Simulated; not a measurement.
# Habitual settings against a tight run: GaCuSe2 (P1, 4 atoms in the cell)

Self-consistent single point.

```
CELL_PARAMETERS angstrom
      3.77442     0.00000     0.00000
      0.00000     3.77442     0.00000
      0.00000     0.00000     5.26589
ATOMIC_POSITIONS crystal
  Ga 0.50734 0.48054 0.49478
  Cu 0.98038 0.98391 0.00973
  Se 0.01267 0.02833 0.49095
  Se 0.49962 0.50722 0.00455
```

Method of the run: PBEsol, harder PAW files (source: dft) made with PBE (plane waves).

Base settings: basis.ecutwfc = 1020 eV; kpoints.mp_grid.grid = 6 6 4; hamiltonian.xc = pbesol; hamiltonian.pseudopotentials = {kind: paw, source: dft}; scf.occupations.method = methfessel_paxton; scf.occupations.width = 0.1 eV.

Tight run (finer mesh or higher cutoff; not a proven limit): basis.ecutwfc: 1020 eV → 1430 eV; kpoints.mp_grid.grid: 6 6 4 → 9 9 6; scf.convergence.dr2_threshold: default (1e-07 eV) → 1e-09 eV. It gave Fermi level (on the code's own zero) 11.72 eV; pressure -3.18 GPa; largest force (vector length) 0.557 eV/Å.

Quick runs, as changes from the base:
- A: the base itself
- B: basis.ecutwfc: 1020 eV → 610 eV; kpoints.mp_grid.grid: 6 6 4 → 6 6 6; scf.convergence.dr2_threshold: default (1e-07 eV) → 0.001 eV
- C: basis.ecutwfc: 1020 eV → 610 eV; kpoints.mp_grid.grid: 6 6 4 → 1 1 1; scf.occupations.method: methfessel_paxton → cold; scf.occupations.width: 0.1 eV → 0.136 eV; kpoints.mp_grid.shift: default → 0.5 0.5 0.5
- D: basis.ecutwfc: 1020 eV → 610 eV; kpoints.mp_grid.grid: 6 6 4 → 3 3 3; scf.occupations.method: methfessel_paxton → gaussian; scf.occupations.width: 0.1 eV → 0.5 eV

Energies are extrapolated to zero smearing width, which holds to low order in the width alone.

Dashes: time of C, D, under 30 s.

The count of work is k-points × plane waves × bands × iterations; it is no time. Core times come from one kind of shared machine and are given to one figure; runs under 30 s give none.

Pressures in the table are the program's without its Pulay estimate, at a fixed set of plane waves; the tight run's value above holds the estimate.

The starting cell comes from a database of computed structures (which also holds hypothetical and non-ambient phases and stackings), without a prior relaxation at this level. Its atoms were displaced at random from the sites of space group no. 123. Spin polarisation is off. In the base run, with a pressure of about -3 GPa the cell is away from its equilibrium volume at this level. The run gives no clean gap (levels at the Fermi energy touch, overlap or are partly filled at this smearing), which alone does not show that the compound is a metal.

```
run  energy less tight (meV/atom)  pressure less tight (GPa)  largest miss in a force vector (eV/Å)  count of work / tight  core time / tight (rough)
---  ----------------------------  -------------------------  -------------------------------------  ---------------------  -------------------------
A                           -17.3                      -0.08                                  0.053                   0.13                        0.2
B                           634.9                     -42.76                                  0.025                  0.049                       0.07
C                         -1578.5                     -74.04                                  0.940                 0.0012                          –
D                           707.1                     -41.60                                  0.088                  0.011                          –
```

Among the runs at the tight run's level, the energy misses run from 17.3 to 1578.5 meV/atom.

Left out of this page: 2 runs of the series outside the window shown, repeating another row's setting, or not comparable.

Keys are those of the program.
